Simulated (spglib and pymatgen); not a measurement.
Simulated powder pattern, Cu Kα1, λ = 1.54056 Å (kinematic, ideal powder, no thermal factors, no anomalous dispersion; the 14 strongest lines at most, above 1 %, up to 2θ = 90°):

```tsv
2θ (°)	I/Imax (%)
25.54	100
27.13	37
32.72	13
34.94	59
36.34	38
36.52	32
40.11	52
41.53	14
45.57	14
45.94	23
50.31	9.6
52.47	24
59.12	9.1
67.93	9.1
```

To which candidate does the pattern belong?
(A) Na2HF4, P2/m (No. 10), a = 4.6610 Å, b = 3.4959 Å, c = 5.8623 Å, α = γ = 90.00°, β = 110.74°
(B) Na2BeH4, P2₁/m (No. 11), a = 5.0056 Å, b = 4.9398 Å, c = 6.6863 Å, α = γ = 90.00°, β = 100.78°
(C) NaHO, P2₁/m (No. 11), a = 3.3779 Å, b = 3.3721 Å, c = 5.6069 Å, α = γ = 90.00°, β = 106.10°
(D) Na2H4Pd, I4/mmm (No. 139), a = b = 5.2739 Å, c = 6.4864 Å, α = β = γ = 90.00°

B, Na2BeH4, P2₁/m (No. 11), a = 5.0056 Å, b = 4.9398 Å, c = 6.6863 Å, α = γ = 90.00°, β = 100.78°

Other candidates: NaHO, DFT-relaxed, Materials Project mp-23940; Na2HF4, DFT-relaxed, Materials Project mp-37458; Na2H4Pd, DFT-relaxed, Materials Project mp-643260.

Structure: Materials Project mp-568987, relaxed with DFT. By spglib and pymatgen, symprec 0.01 Å.
